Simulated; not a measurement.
Space group P-3m1 (No. 164); a = 3.1472 Å, b = 3.1472 Å, c = 5.1729 Å, α = 90.00°, β = 90.00°, γ = 120.00°

```
atom  site  symmetry       x       y       z
----  ----  --------  ------  ------  ------
Ir      1a      -3m.  0.0000  0.0000  0.0000
O       2d       3m.  0.3333  0.6667  0.1725
```

The cell is strained by +2 % along [110]; perpendicular directions and fractional coordinates are kept.

Give the symmetry of the changed crystal and its independent sites.

Monoclinic, point group 2/m (order 4, from 12), Pearson symbol mS6. (No energy is implied.) Sites in one of the equivalent settings:

Space group C2/m (No. 12); a = 5.4510 Å, b = 3.2101 Å, c = 5.1729 Å, α = β = γ = 90.00°

```tsv
atom	site	symmetry	x	y	z
Ir	2a	2/m	0.0000	0.0000	0.0000
O	4i	m	0.3333	0.0000	0.1725
```

The structure was relaxed: PBE, not spin-polarised, no dispersion term. This is a model phase: the elements were set into a structure type, and it need not exist. (spglib and pymatgen; tolerance 0.01 Å.)
